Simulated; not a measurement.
Series: binary hydrides. Gas-phase values, no solvent. Strings in code marks are SMILES.

Quantity: vertical ionisation energy (energy after one electron is removed minus that of the parent at the parent's geometry), in eV.

A: `[SnH4]`
B: `I`
C: `[GaH3]`
D: `[BiH3]`
E: `[NaH]`
F: `O`

Problem. Order them by vertical ionisation energy (energy after one electron is removed minus that of the parent at the parent's geometry) (lowest first) at the level frozen-core MP2/def2-TZVPP // PBE0-D3(BJ)/def2-TZVP.

Solution. E (6.91 eV), D (10.17 eV), B (10.58 eV), C (11.39 eV), A (11.68 eV), F (12.74 eV)
